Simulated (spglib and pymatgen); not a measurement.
**CsLiMnS$_{2}$ in I-4m2**

Space group I-4m2 (No. 119); a = 4.164 Å, b = 4.164 Å, c = 14.133 Å, α = 90.00°, β = 90.00°, γ = 90.00°

```csv
atom,site,symmetry,x,y,z
Cs,2a,-4m2,0.0000,0.0000,0.0000
Li,2d,-4m2,0.5000,0.0000,0.2500
Mn,2c,-4m2,0.0000,0.5000,0.2500
S,4e,2mm.,0.0000,0.0000,0.3412
```

Q: Expand the sites to the full conventional cell.

A: 10 atoms, in fractional coordinates:

| atom | x | y | z |
|---|---|---|---|
| Cs | 0.0000 | 0.0000 | 0.0000 |
| Cs | 0.5000 | 0.5000 | 0.5000 |
| Li | 0.0000 | 0.5000 | 0.7500 |
| Li | 0.5000 | 0.0000 | 0.2500 |
| Mn | 0.0000 | 0.5000 | 0.2500 |
| Mn | 0.5000 | 0.0000 | 0.7500 |
| S | 0.0000 | 0.0000 | 0.3412 |
| S | 0.0000 | 0.0000 | 0.6588 |
| S | 0.5000 | 0.5000 | 0.1588 |
| S | 0.5000 | 0.5000 | 0.8412 |

Coordinates from mp-1225894 of the Materials Project (computed, not measured). Worked out with spglib and pymatgen to 0.01 Å.
